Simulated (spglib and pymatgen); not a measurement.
Space group Pnma (No. 62); a = 17.798 Å, b = 3.461 Å, c = 9.505 Å, α = 90.00°, β = 90.00°, γ = 90.00°

| atom | site | symmetry | x | y | z |
|---|---|---|---|---|---|
| Ti | 4c | .m. | 0.0132 | 0.2500 | 0.1103 |
| Ti | 4c | .m. | 0.0312 | 0.7500 | 0.3882 |
| Ti | 4c | .m. | 0.1453 | 0.7500 | 0.0801 |
| Ti | 4c | .m. | 0.1595 | 0.2500 | 0.5388 |
| Ti | 4c | .m. | 0.2725 | 0.2500 | 0.2518 |
| Ti | 4c | .m. | 0.1067 | 0.2500 | 0.8481 |
| Se | 4c | .m. | 0.1278 | 0.2500 | 0.2797 |
| Se | 4c | .m. | 0.2383 | 0.2500 | 0.9667 |
| Se | 4c | .m. | 0.4250 | 0.2500 | 0.1593 |

Problem. Expand the sites to the full conventional cell.

Solution. 36 atoms, in fractional coordinates:

| atom | x | y | z |
|---|---|---|---|
| Ti | 0.0132 | 0.2500 | 0.1103 |
| Ti | 0.4868 | 0.7500 | 0.6103 |
| Ti | 0.5132 | 0.2500 | 0.3897 |
| Ti | 0.9868 | 0.7500 | 0.8897 |
| Ti | 0.0312 | 0.7500 | 0.3882 |
| Ti | 0.4688 | 0.2500 | 0.8882 |
| Ti | 0.5312 | 0.7500 | 0.1118 |
| Ti | 0.9688 | 0.2500 | 0.6118 |
| Ti | 0.1453 | 0.7500 | 0.0801 |
| Ti | 0.3547 | 0.2500 | 0.5801 |
| Ti | 0.6453 | 0.7500 | 0.4199 |
| Ti | 0.8547 | 0.2500 | 0.9199 |
| Ti | 0.1595 | 0.2500 | 0.5388 |
| Ti | 0.3405 | 0.7500 | 0.0388 |
| Ti | 0.6595 | 0.2500 | 0.9612 |
| Ti | 0.8405 | 0.7500 | 0.4612 |
| Ti | 0.2275 | 0.7500 | 0.7518 |
| Ti | 0.2725 | 0.2500 | 0.2518 |
| Ti | 0.7275 | 0.7500 | 0.7482 |
| Ti | 0.7725 | 0.2500 | 0.2482 |
| Ti | 0.1067 | 0.2500 | 0.8481 |
| Ti | 0.3933 | 0.7500 | 0.3481 |
| Ti | 0.6067 | 0.2500 | 0.6519 |
| Ti | 0.8933 | 0.7500 | 0.1519 |
| Se | 0.1278 | 0.2500 | 0.2797 |
| Se | 0.3722 | 0.7500 | 0.7797 |
| Se | 0.6278 | 0.2500 | 0.2203 |
| Se | 0.8722 | 0.7500 | 0.7203 |
| Se | 0.2383 | 0.2500 | 0.9667 |
| Se | 0.2617 | 0.7500 | 0.4667 |
| Se | 0.7383 | 0.2500 | 0.5333 |
| Se | 0.7617 | 0.7500 | 0.0333 |
| Se | 0.0750 | 0.7500 | 0.6593 |
| Se | 0.4250 | 0.2500 | 0.1593 |
| Se | 0.5750 | 0.7500 | 0.8407 |
| Se | 0.9250 | 0.2500 | 0.3407 |

Structure: Materials Project mp-680576, relaxed with DFT. Analysis: spglib and pymatgen, 0.01 Å.
